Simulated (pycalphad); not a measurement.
CALPHAD calculation (pycalphad, COST 507 light-alloy database (1999)), 1 atm. These are 1990s assessments: newer ones move some temperatures and phases. Amounts are mole fractions of atoms. Kinetics are ignored, which matters at the lower temperatures.

Give the equilibrium state of Ti-35.32Ta (at.%) at 427 °C.


```
T = 700.00 K, P = 101325 Pa, N = 1 mol of atoms
G = -29765 J/mol, H = 12345 J/mol, S = 60.16 J/(mol K)  (SER reference)
chemical potentials (J/mol): Ti -26870, Ta -35066
phase             fraction      x(Ti)      x(Ta)
HCP_A3              0.5784     0.9802     0.0198
BCC_A2              0.4216     0.1893     0.8107
```

Give the equilibrium state of Ti-35.32Ta (at.%) at 2027 °C.

liquid, fraction 0.743, with 31.5 Ta at.%; bcc, fraction 0.257, with 46.5 Ta at.%.

BCC_A2 is bcc; HCP_A3 is hcp.
